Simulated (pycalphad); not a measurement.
Effect of Mg content in Al-Mg-Cu

Source of the numbers: pycalphad with the COST 507 light-alloy database (1999); pressure 1 atm. The database dates from 1999; later assessments differ in places, in temperatures and in the compounds included. Phase fractions are per mole of atoms.

One of these alloys has its liquidus at 641 °C, its solidus at 537 °C, and holds FCC_A1 0.92, ALCU_THETA 0.07, SPHASE 0.02 at 227 °C. Which?
(A) Al-2.81Mg-2.69Cu (at.%)
(B) Al-4.21Mg-2.69Cu (at.%)
(C) Al-0.7Mg-2.69Cu (at.%)

C, Al-0.7Mg-2.69Cu (at.%). The others: Al-2.81Mg-2.69Cu (at.%), liquidus 632, solidus 508; Al-4.21Mg-2.69Cu (at.%), liquidus 625, solidus 505

Database names, with the compositions (at.%) that they take in these runs: ALCU_THETA: Al 67 Cu 32; SPHASE: Al 50 Mg 25 Cu 25. FCC_A1 is fcc.
